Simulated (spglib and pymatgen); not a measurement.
## SmSBr in P2₁/c

Space group P2₁/c (No. 14); a = 6.929 Å, b = 7.015 Å, c = 6.901 Å, α = 90.00°, β = 99.52°, γ = 90.00°

```csv
atom,site,symmetry,x,y,z
Sm,4e,1,0.6807,0.4645,0.2904
S,4e,1,0.4463,0.2403,0.4921
Br,4e,1,0.0817,0.6205,0.2913
```

Task: How many optical modes are there at Γ, of which symmetry, and which show in IR and Raman spectra?

Result: Point group 2/m, 12 atoms in the primitive cell, 36 modes. Γ = 9Ag + 9Bg + 9Au + 9Bu. Acoustic: Au + 2Bu. IR active: 8Au + 7Bu. Raman active: 9Ag + 9Bg. Silent: none. (Labels as in phonopy's character tables, standard setting.)

Task: Which tensor components does the point group allow?

Result: Point group: 2/m
Centre of inversion: yes
Chiral (Sohncke) group: no
Spontaneous polarisation: forbidden
Dielectric tensor: 4 independent; non-zero ε11, ε22, ε33, ε13
Piezoelectric tensor: all zero
Elastic tensor: 13 independent; non-zero C11, C12, C13, C15, C22, C23, C25, C33, C35, C44, C46, C55, C66

(Cartesian frame: b along y, a along x; Voigt indices.)

The structure is the DFT-relaxed one (GGA, GGA+U or r2SCAN) of Materials Project entry mp-1208844. (spglib and pymatgen; tolerance 0.01 Å.)
